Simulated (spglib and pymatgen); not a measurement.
Eu(FeSi)2 structure problem

```
CELL_PARAMETERS angstrom
     -1.96284     1.96284     5.13154
      1.96284    -1.96284     5.13154
      1.96284     1.96284    -5.13154
ATOMIC_POSITIONS crystal
  Eu 0.00000 0.00000 0.00000
  Fe 0.75000 0.25000 0.50000
  Fe 0.25000 0.75000 0.50000
  Si 0.36415 0.36415 0.00000
  Si 0.63585 0.63585 0.00000
```

Convert this structure to an XYZ file.


```xyz
5
Lattice="-1.9628 1.9628 5.1315 1.9628 -1.9628 5.1315 1.9628 1.9628 -5.1315" Properties=species:S:1:pos:R:3 pbc="T T T"
Eu     0.0000     0.0000     0.0000
Fe     0.0000     1.9628     2.5658
Fe     1.9628     0.0000     2.5658
Si     0.0000     0.0000     3.7373
Si     0.0000     0.0000     6.5258
```

Coordinates from mp-582357 of the Materials Project (computed, not measured). By spglib and pymatgen, symprec 0.01 Å.
